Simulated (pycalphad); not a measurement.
# Phase fractions of Al-0.143Li-1.964Cu (wt.%)

Computed with pycalphad from the COST 507 light-alloy database (1999), at 1 atm. The database dates from 1999; later assessments differ in places, in temperatures and in the compounds included. Amounts are mole fractions of atoms. Diffusion is slow at the low end, where real alloys seldom reach equilibrium.

```tsv
T (K)	liquid	fcc	ALCU_THETA	ALCULI_TB	ALCULI_T1
950	1.000	-	-	-	-
925	0.537	0.463	-	-	-
900	0.061	0.939	-	-	-
875	-	1.000	-	-	-
700	-	1.000	-	-	-
675	-	0.994	0.006	-	-
650	-	0.990	0.010	-	-
625	-	0.986	0.010	0.004	-
600	-	0.982	-	0.018	-
575	-	0.980	-	0.020	-
550	-	0.978	-	0.022	-
525	-	0.976	-	0.024	-
500	-	0.975	-	0.025	-
475	-	0.975	-	0.025	-
450	-	0.974	-	0.023	0.003
425	-	0.972	-	0.020	0.008
400	-	0.971	-	0.017	0.012
```

Database names, with the compositions (at.%) that they take in these runs: ALCU_THETA: Al 67 Cu 33; ALCULI_TB: Al 60 Cu 32 Li 8; ALCULI_T1: Al 50 Li 25 Cu 25.
